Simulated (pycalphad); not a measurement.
Computed with pycalphad from the COST 507 light-alloy database (1999), at 1 atm. The data set is of 1999 and partly superseded. Amounts are mole fractions of atoms. Diffusion is slow at the low end, where real alloys seldom reach equilibrium.

Q: Give the equilibrium state of Ta-65.3Ti (at.%) at 800 K.

A: HCP_A3, fraction 0.514, with 97.2 Ti at.%; BCC_A2, fraction 0.486, with 31.6 Ti at.%.

Q: Give the equilibrium state of Ta-65.3Ti (at.%) at 2300 K.

A: LIQUID, fraction 0.784, with 68.5 Ti at.%; BCC_A2, fraction 0.216, with 53.5 Ti at.%.

BCC_A2 is bcc; HCP_A3 is hcp.
